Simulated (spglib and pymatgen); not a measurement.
Space group P-1 (No. 2); a = 5.1817 Å, b = 5.6861 Å, c = 7.6637 Å, α = 101.46°, β = 106.58°, γ = 98.72°

```json
[
 {"atom": "Cu", "site": "1a", "symmetry": "-1", "x": "0.0000", "y": "0.0000", "z": "0.0000"},
 {"atom": "Cu", "site": "1h", "symmetry": "-1", "x": "0.5000", "y": "0.5000", "z": "0.5000"},
 {"atom": "H", "site": "2i", "symmetry": "1", "x": "0.0937", "y": "0.5338", "z": "0.2419"},
 {"atom": "H", "site": "2i", "symmetry": "1", "x": "0.0271", "y": "0.6708", "z": "0.6643"},
 {"atom": "Se", "site": "2i", "symmetry": "1", "x": "0.4272", "y": "0.1221", "z": "0.7684"},
 {"atom": "O", "site": "2i", "symmetry": "1", "x": "0.3213", "y": "0.1772", "z": "0.9589"},
 {"atom": "O", "site": "2i", "symmetry": "1", "x": "0.2212", "y": "0.8136", "z": "0.1555"},
 {"atom": "O", "site": "2i", "symmetry": "1", "x": "0.7032", "y": "0.1615", "z": "0.3699"},
 {"atom": "O", "site": "2i", "symmetry": "1", "x": "0.3313", "y": "0.3342", "z": "0.6533"},
 {"atom": "O", "site": "2i", "symmetry": "1", "x": "0.1328", "y": "0.3936", "z": "0.2958"}
]
```

Question: Do the factor-group analysis of the Γ-point phonons.

Answer: Point group -1, 18 atoms in the primitive cell, 54 modes. Γ = 24Ag + 30Au. Acoustic: 3Au. IR active: 27Au. Raman active: 24Ag. Silent: none. (Labels as in phonopy's character tables, standard setting.)

The structure is the DFT-relaxed one (GGA, GGA+U or r2SCAN) of Materials Project entry mp-23955. (spglib and pymatgen; tolerance 0.01 Å.)
